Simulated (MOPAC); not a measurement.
Input for MOPAC: AM1 on C3H7B (SMILES C=CBC).

```
AM1 1SCF PRECISE CHARGE=0 THREADS=1
C3H7B

C     -2.11615717 1     0.12684705 1     0.21475279 1
C     -0.84034971 1     0.53138358 1     0.25679701 1
B      0.33127014 1    -0.47246218 1     0.25078941 1
C      1.83554395 1    -0.05917317 1     0.29879910 1
H     -2.36262967 1    -0.92894462 1     0.17492896 1
H     -2.95467776 1     0.81617466 1     0.21813071 1
H     -0.65326928 1     1.60359028 1     0.29573913 1
H      0.05211862 1    -1.63768351 1     0.20662966 1
H      2.36408727 1    -0.46998818 1    -0.57010130 1
H      2.32373946 1    -0.52560394 1     1.16323090 1
H      2.02032417 1     1.01586002 1     0.33764673 1
```

The log:

```
*******************************************************************************
 **                                                                           **
 **                              MOPAC v23.2.5                                **
 **                                                                           **
 *******************************************************************************
 ** MOPAC's Digital Object Identifier: https://doi.org/10.5281/zenodo.6511958 **
 **                                                                           **
 ** Please cite the open-source release paper for use of this MOPAC version:  **
 ** J. E. Moussa and J. J. P. Stewart (2026)                                  **
 ** MOPAC: An open-source semiempirical molecular orbital program             **
 ** J. Open Source Softw., 11(119), 8025, https://doi.org/10.21105/joss.08025 **
 *******************************************************************************

                              AM1 CALCULATION RESULTS

 *******************************************************************************
 *  AM1        - The AM1 Hamiltonian to be used
 *
 *
 *
 *                 CHARGE ON SYSTEM = 0
 *
 *
 *
 *  PRECISE    - TIGHTER CRITERIA TO BE USED
 *  1SCF       - DO 1 SCF AND THEN STOP
 *  THREADS=1  - MULTI-THREADING NOT USED
 *  T=         - A TIME OF 172800.0 SECONDS REQUESTED
 *  DUMP=N     - RESTART FILE WRITTEN EVERY 7200.0 SECONDS REQUESTED
 *******************************************************************************
AM1 1SCF PRECISE CHARGE=0 THREADS=1
 C3H7B

   ATOM   CHEMICAL          X               Y               Z
  NUMBER   SYMBOL      (ANGSTROMS)     (ANGSTROMS)     (ANGSTROMS)

     1       C         -2.11615717  *   0.12684705  *   0.21475279  *
     2       C         -0.84034971  *   0.53138358  *   0.25679701  *
     3       B          0.33127014  *  -0.47246218  *   0.25078941  *
     4       C          1.83554395  *  -0.05917317  *   0.29879910  *
     5       H         -2.36262967  *  -0.92894462  *   0.17492896  *
     6       H         -2.95467776  *   0.81617466  *   0.21813071  *
     7       H         -0.65326928  *   1.60359028  *   0.29573913  *
     8       H          0.05211862  *  -1.63768351  *   0.20662966  *
     9       H          2.36408727  *  -0.46998818  *  -0.57010130  *
    10       H          2.32373946  *  -0.52560394  *   1.16323090  *
    11       H          2.02032417  *   1.01586002  *   0.33764673  *



          CARTESIAN COORDINATES

    NO.       ATOM           X           Y           Z

     1         C         -2.1162      0.1268      0.2148
     2         C         -0.8403      0.5314      0.2568
     3         B          0.3313     -0.4725      0.2508
     4         C          1.8355     -0.0592      0.2988
     5         H         -2.3626     -0.9289      0.1749
     6         H         -2.9547      0.8162      0.2181
     7         H         -0.6533      1.6036      0.2957
     8         H          0.0521     -1.6377      0.2066
     9         H          2.3641     -0.4700     -0.5701
    10         H          2.3237     -0.5256      1.1632
    11         H          2.0203      1.0159      0.3376

  H: (AM1): M.J.S. DEWAR ET AL, J. AM. CHEM. SOC. 107 3902-3909 (1985)
  B: (AM1): M.J.S. DEWAR ET AL, ORGANOMETALLICS, 7, 513-521 (1988)
  C: (AM1): M.J.S. DEWAR ET AL, J. AM. CHEM. SOC. 107 3902-3909 (1985)

           Empirical Formula: C3 H7 B  =    11 atoms



      MOLECULAR POINT GROUP   :   Cs


      RHF CALCULATION, NO. OF DOUBLY OCCUPIED LEVELS = 11


 -------------------------------------------------------------------------------
 AM1 1SCF PRECISE CHARGE=0 THREADS=1
 C3H7B



     1SCF WAS SPECIFIED, SO BFGS WAS NOT USED
     SCF FIELD WAS ACHIEVED


                              AM1 CALCULATION
                                                       MOPAC v23.2.5 Linux




          FINAL HEAT OF FORMATION =         19.96092 KCAL/MOL =      83.51648 KJ/MOL


          COSMO AREA              =        112.78 SQUARE ANGSTROMS
          COSMO VOLUME            =         96.36 CUBIC ANGSTROMS

          IONIZATION POTENTIAL    =         10.610313 EV
          HOMO LUMO ENERGIES (EV) =        -10.610  0.541
          NO. OF FILLED LEVELS    =         11
          MOLECULAR WEIGHT        =         53.8983         POINT GROUP:  Cs

          MOLECULAR DIMENSIONS (Angstroms)

            Atom       Atom       Distance
            H     9    H     6     5.52854
            H    11    H     8     3.05793
            H     9    H    10     1.70939


          SCF CALCULATIONS        =          1





   ATOM   CHEMICAL          X               Y               Z
  NUMBER   SYMBOL      (ANGSTROMS)     (ANGSTROMS)     (ANGSTROMS)

     1       C         -2.11615717  *   0.12684705  *   0.21475279  *
     2       C         -0.84034971  *   0.53138358  *   0.25679701  *
     3       B          0.33127014  *  -0.47246218  *   0.25078941  *
     4       C          1.83554395  *  -0.05917317  *   0.29879910  *
     5       H         -2.36262967  *  -0.92894462  *   0.17492896  *
     6       H         -2.95467776  *   0.81617466  *   0.21813071  *
     7       H         -0.65326928  *   1.60359028  *   0.29573913  *
     8       H          0.05211862  *  -1.63768351  *   0.20662966  *
     9       H          2.36408727  *  -0.46998818  *  -0.57010130  *
    10       H          2.32373946  *  -0.52560394  *   1.16323090  *
    11       H          2.02032417  *   1.01586002  *   0.33764673  *

                             CARTESIAN COORDINATES

   1    C       -2.116157170     0.126847050     0.214752790
   2    C       -0.840349710     0.531383580     0.256797010
   3    B        0.331270140    -0.472462180     0.250789410
   4    C        1.835543950    -0.059173170     0.298799100
   5    H       -2.362629670    -0.928944620     0.174928960
   6    H       -2.954677760     0.816174660     0.218130710
   7    H       -0.653269280     1.603590280     0.295739130
   8    H        0.052118620    -1.637683510     0.206629660
   9    H        2.364087270    -0.469988180    -0.570101300
  10    H        2.323739460    -0.525603940     1.163230900
  11    H        2.020324170     1.015860020     0.337646730


           Empirical Formula: C3 H7 B  =    11 atoms



      MOLECULAR POINT GROUP   :   Cs


                  EIGENVALUES
 -33.62413 -29.75377 -22.40498 -18.56322 -15.19292 -14.29074 -13.39367 -12.84706
 -11.45440 -10.85983 -10.61031   0.54065   2.73114   2.99086   4.22854   4.55253
   4.76068   4.81614   5.21239   5.40640   5.61996   6.41474   6.50065


              NET ATOMIC CHARGES AND DIPOLE CONTRIBUTIONS

  ATOM NO.   TYPE          CHARGE      No. of ELECS.   s-Pop       p-Pop
    1          C          -0.149124        4.1491     1.25004     2.89909
    2          C          -0.304014        4.3040     1.26633     3.03768
    3          B           0.289719        2.7103     1.21047     1.49981
    4          C          -0.339350        4.3393     1.23653     3.10282
    5          H           0.107654        0.8923     0.89235
    6          H           0.105020        0.8950     0.89498
    7          H           0.110689        0.8893     0.88931
    8          H          -0.069081        1.0691     1.06908
    9          H           0.086641        0.9134     0.91336
   10          H           0.086648        0.9134     0.91335
   11          H           0.075198        0.9248     0.92480
 DIPOLE           X         Y         Z       TOTAL
 POINT-CHG.    -0.184    -0.148    -0.009     0.236
 HYBRID        -0.013     0.326     0.010     0.326
 SUM           -0.197     0.178     0.002     0.266


          ATOMIC ORBITAL ELECTRON POPULATIONS

     Atom    s        px        py        pz
    1  C   1.25004   0.96442   1.01085   0.92381
    2  C   1.26633   0.99285   1.03254   1.01230
    3  B   1.21047   0.68160   0.70590   0.11230
    4  C   1.23653   1.06464   1.01698   1.02120
    5  H   0.89235
    6  H   0.89498
    7  H   0.88931
    8  H   1.06908
    9  H   0.91336
   10  H   0.91335
   11  H   0.92480

 **********************
 *                    *
 * JOB ENDED NORMALLY *
 *                    *
 **********************




 == MOPAC DONE ==
```

The run finished.

Cost: around 0.020 core-seconds (rough).
